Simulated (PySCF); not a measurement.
Mg₄, SMILES [Mg]12[Mg]3[Mg]1[Mg]32 (connectivity only; charge and spin as stated), neutral, multiplicity 1.

The structure is a stationary point at PBE0-D3(BJ)/def2-TZVP.

Two levels are set side by side: TDA-PBE/def2-SVPD (PySCF) and TDA-PBE0/def2-SVPD (PySCF). Vertical, same geometry. The lowest singlet is HOMO−1→LUMO 84 % with PBE and HOMO→LUMO 88 % with the other functional; states are paired by order. Differences are taken from unrounded values.

| quantity | TDA-PBE0 |
|---|---|
| lowest singlet excitation (eV) | 2.25 |
| lowest triplet excitation (TDA) (eV) | 1.54 |

Question: What does TDA-PBE give, and how far is it from TDA-PBE0? (The exact figures need the calculation; the answer reports its results.)

Answer: 
```csv
quantity,TDA-PBE,TDA-PBE minus TDA-PBE0
lowest singlet excitation (eV),2.18,-0.07
lowest triplet excitation (TDA) (eV),1.60,0.06
```

Functionals without exact exchange tend to place singlet excitations lower, as here. Differences between two approximate levels are no errors against the true value.

Rough cost on one machine, each run with all the roots and properties that it gave: TDA-PBE0 against TDA-PBE within a factor of 2.
